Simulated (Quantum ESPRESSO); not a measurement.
# Quantum ESPRESSO run on Y3GaC (P1, 5 atoms in the cell): self-consistent single point

Computed with PBEsol, GBRV 1.5 ultrasoft (PBESOL) pseudopotentials (plane waves; Quantum ESPRESSO 7.5).

Input:

```fortran
&CONTROL
  calculation = 'scf',
  prefix = 'pwscf',
  outdir = './tmp',
  pseudo_dir = './',
  tprnfor = .true.,
  tstress = .true.,
/
&SYSTEM
  ibrav = 0,
  nat = 5,
  ntyp = 3,
  ecutwfc = 50,
  ecutrho = 400,
  occupations = 'smearing',
  smearing = 'fermi-dirac',
  degauss = 0.0073499,
/
&ELECTRONS
  conv_thr = 1.0d-10,
/
ATOMIC_SPECIES
Y     88.9058  y_pbesol_v1.4.uspp.F.UPF
Ga    69.7230  ga_pbesol_v1.4.uspp.F.UPF
C     12.0110  c_pbesol_v1.2.uspp.F.UPF
CELL_PARAMETERS {angstrom}
   4.8542900000     0.0000000000     0.0000000000
   0.0000000000     4.8542900000     0.0000000000
   0.0000000000     0.0000000000     4.8542900000
ATOMIC_POSITIONS {crystal}
Y     0.5027350000    0.0049010000    0.4979010000
Y    -0.0120680000    0.4869480000    0.4829550000
Y     0.4901800000    0.5111890000   -0.0056830000
Ga    0.0071850000   -0.0111240000    0.0103640000
C     0.5119680000    0.5080860000    0.5144630000
K_POINTS {automatic}
4 4 4  0 0 0
```

Log, with long lists cut:

```
     G-vector sticks info
     --------------------
     sticks:   dense  smooth     PW     G-vecs:    dense   smooth      PW
     Sum        2693    1353    401               104295    37073    5887

     bravais-lattice index     =            0
     lattice parameter (alat)  =       9.1733  a.u.
     unit-cell volume          =     771.9226 (a.u.)^3
     number of atoms/cell      =            5
     number of atomic types    =            3
     number of electrons       =        56.00
     number of Kohn-Sham states=           34
     kinetic-energy cutoff     =      50.0000  Ry
     charge density cutoff     =     400.0000  Ry
     scf convergence threshold =      1.0E-10
     mixing beta               =       0.7000
     number of iterations used =            8  plain     mixing
     Exchange-correlation= SLA  PW   PSX  PSC
                           (   1   4  10   8   0   0   0)

     crystal axes: (cart. coord. in units of alat)
               a(1) = (   1.000000   0.000000   0.000000 )
               a(2) = (   0.000000   1.000000   0.000000 )
               a(3) = (   0.000000   0.000000   1.000000 )

     reciprocal axes: (cart. coord. in units 2 pi/alat)
               b(1) = (  1.000000  0.000000  0.000000 )
               b(2) = (  0.000000  1.000000  0.000000 )
               b(3) = (  0.000000  0.000000  1.000000 )

     ./y_pbesol_v1.4.uspp.F.UPF
     Pseudo is Ultrasoft + core correction, Zval = 11.0
     Using radial grid of  885 points,  6 beta functions with:
     Q(r) pseudized with  8 coefficients,  rinner =    1.200   1.200   1.200
                                                       1.200   1.200

     ./ga_pbesol_v1.4.uspp.F.UPF
     Pseudo is Ultrasoft + core correction, Zval = 19.0
     Using radial grid of  871 points,  6 beta functions with:
     Q(r) pseudized with  8 coefficients,  rinner =    1.250   1.250   1.250
                                                       1.250   1.250

     ./c_pbesol_v1.2.uspp.F.UPF
     Pseudo is Ultrasoft + core correction, Zval =  4.0
     Using radial grid of  721 points,  4 beta functions with:
     Q(r) pseudized with  8 coefficients,  rinner =    1.100   1.100   1.100

     atomic species   valence    mass     pseudopotential
     Y                11.00    88.90580     Y ( 1.00)
     Ga               19.00    69.72300     Ga( 1.00)
     C                 4.00    12.01100     C ( 1.00)

     No symmetry found

   Cartesian axes

     site n.     atom                  positions (alat units)
         1        Y      tau(   1) = (   0.5027350   0.0049010   0.4979010  )
         2        Y      tau(   2) = (  -0.0120680   0.4869480   0.4829550  )
         3        Y      tau(   3) = (   0.4901800   0.5111890  -0.0056830  )
         4        Ga     tau(   4) = (   0.0071850  -0.0111240   0.0103640  )
         5        C      tau(   5) = (   0.5119680   0.5080860   0.5144630  )

     number of k points=    36  Fermi-Dirac smearing, width (Ry)=  0.0073
                       cart. coord. in units 2pi/alat
        k(    1) = (   0.0000000   0.0000000   0.0000000), wk =   0.0312500
        k(    2) = (   0.0000000   0.0000000   0.2500000), wk =   0.0625000
        k(    3) = (   0.0000000   0.0000000  -0.5000000), wk =   0.0312500
   [... 33 lines left out ...]

     Dense  grid:   104295 G-vectors     FFT dimensions: (  60,  60,  60)

     Smooth grid:    37073 G-vectors     FFT dimensions: (  45,  45,  45)

     Initial potential from superposition of free atoms

     starting charge      54.9876, renormalised to      56.0000

     Self-consistent Calculation

     iteration #  1     ecut=    50.00 Ry     beta= 0.70
     Davidson diagonalization with overlap
     ethr =  1.00E-02,  avg # of iterations =  2.0

     total energy              =    -703.64678052 Ry
     estimated scf accuracy    <       1.81403901 Ry

     iteration #  2     ecut=    50.00 Ry     beta= 0.70
     Davidson diagonalization with overlap
     ethr =  3.24E-03,  avg # of iterations =  4.1

     total energy              =    -703.76668370 Ry
     estimated scf accuracy    <       4.73486209 Ry

     iteration #  3     ecut=    50.00 Ry     beta= 0.70
     Davidson diagonalization with overlap
     ethr =  3.24E-03,  avg # of iterations =  4.6

     total energy              =    -704.59511141 Ry
     estimated scf accuracy    <       0.15611600 Ry

   [... 9 blocks of this kind left out ...]

     iteration # 13     ecut=    50.00 Ry     beta= 0.70
     Davidson diagonalization with overlap
     ethr =  1.09E-12,  avg # of iterations =  6.0

     total energy              =    -704.62084885 Ry
     estimated scf accuracy    <          1.4E-10 Ry

     iteration # 14     ecut=    50.00 Ry     beta= 0.70
     Davidson diagonalization with overlap
     ethr =  2.56E-13,  avg # of iterations =  2.5

     End of self-consistent calculation

          k = 0.0000 0.0000 0.0000 (  4625 PWs)   bands (ev):

   -82.9983 -82.9968 -82.9964 -31.8899 -31.7753 -31.7562 -12.2283 -12.2167
   -12.2116 -11.8791 -11.8747 -11.8623 -11.6055 -11.5958 -11.5949  -3.4963
    -3.4960  -3.4950  -3.4928  -3.4919   0.3417   4.0607   9.4269   9.5445
     9.6890   9.7154   9.7943  10.0914  10.1781  10.3375  11.8864  12.0324
    12.0621  13.0108

          k = 0.0000 0.0000 0.2500 (  4625 PWs)   bands (ev):

   -82.9983 -82.9968 -82.9964 -31.8762 -31.7810 -31.7639 -12.1819 -12.1699
   -12.1446 -11.8924 -11.8914 -11.8711 -11.7034 -11.6386 -11.6266  -3.4955
    -3.4944  -3.4934  -3.4908  -3.4898   0.6866   4.3655   8.3275   9.0308
     9.3332   9.4804   9.9177  10.0071  10.2615  10.3298  11.3827  12.4515
    12.5636  13.1775

   [... 34 blocks of this kind left out ...]

     the Fermi energy is    10.1538 ev

!    total energy              =    -704.62084885 Ry
     estimated scf accuracy    <          7.0E-11 Ry
     smearing contrib. (-TS)   =      -0.00436062 Ry
     internal energy E=F+TS    =    -704.61648823 Ry

     The total energy is F=E-TS. E is the sum of the following terms:
     one-electron contribution =    -442.56322729 Ry
     hartree contribution      =     241.48124831 Ry
     xc contribution           =    -133.19462591 Ry
     ewald contribution        =    -370.33988334 Ry

     convergence has been achieved in  14 iterations

     Forces acting on atoms (cartesian axes, Ry/au):

     atom    1 type  1   force =    -0.00614192   -0.00896862    0.00256897
     atom    2 type  1   force =     0.02647905    0.01202184    0.01105949
     atom    3 type  1   force =     0.00092792   -0.00143891    0.00818822
     atom    4 type  2   force =    -0.00306032    0.00462191   -0.00233674
     atom    5 type  3   force =    -0.01820473   -0.00623622   -0.01947995

     Total force =     0.044144     Total SCF correction =     0.000010

          total   stress  (Ry/bohr**3)                   (kbar)     P=      -22.23
  -0.00014505  -0.00000128  -0.00000281          -21.34       -0.19       -0.41
  -0.00000128  -0.00016125  -0.00000496           -0.19      -23.72       -0.73
  -0.00000281  -0.00000496  -0.00014707           -0.41       -0.73      -21.64

   JOB DONE.
```

The run converged in 14 iterations.

The starting cell comes from a database of computed structures (which also holds hypothetical and non-ambient phases and stackings), without a prior relaxation at this level. Its atoms were displaced at random from the sites of space group no. 221.

Cost on one core of a shared machine: roughly 3 min.
